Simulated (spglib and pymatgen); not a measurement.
Simulated powder pattern, Cu Kα1, λ = 1.54056 Å (kinematic, ideal powder, no thermal factors, no anomalous dispersion; the 14 strongest lines at most, above 1 %, up to 2θ = 90°):

| 2θ (°) | I/Imax (%) |
|---|---|
| 27.98 | 62 |
| 28.30 | 47 |
| 29.26 | 94 |
| 31.02 | 92 |
| 31.18 | 69 |
| 31.20 | 100 |
| 32.11 | 37 |
| 34.74 | 39 |
| 35.81 | 52 |
| 37.50 | 55 |
| 40.20 | 34 |
| 40.50 | 35 |
| 53.27 | 43 |
| 58.01 | 33 |

Problem. To which candidate does the pattern belong?
(A) RbHO, Cmc2₁ (No. 36), a = 4.1178 Å, b = 10.7881 Å, c = 4.2027 Å, α = β = γ = 90.00°
(B) Rb3NiO2, P4₂/mnm (No. 136), a = b = 6.3375 Å, c = 7.5706 Å, α = β = γ = 90.00°
(C) Rb3GaO3, C2/m (No. 12), a = 7.4135 Å, b = 11.4635 Å, c = 6.8055 Å, α = γ = 90.00°, β = 103.65°
(D) RbHO, P2₁/m (No. 11), a = 4.1724 Å, b = 4.1562 Å, c = 5.9525 Å, α = γ = 90.00°, β = 104.16°

Solution. C, Rb3GaO3, C2/m (No. 12), a = 7.4135 Å, b = 11.4635 Å, c = 6.8055 Å, α = γ = 90.00°, β = 103.65°

Other candidates: Rb3NiO2, DFT-relaxed, Materials Project mp-1103360; RbHO, DFT-relaxed, Materials Project mp-626620; RbHO, DFT-relaxed, Materials Project mp-643043.

Coordinates from mp-13744 of the Materials Project (computed, not measured). Worked out with spglib and pymatgen to 0.01 Å.
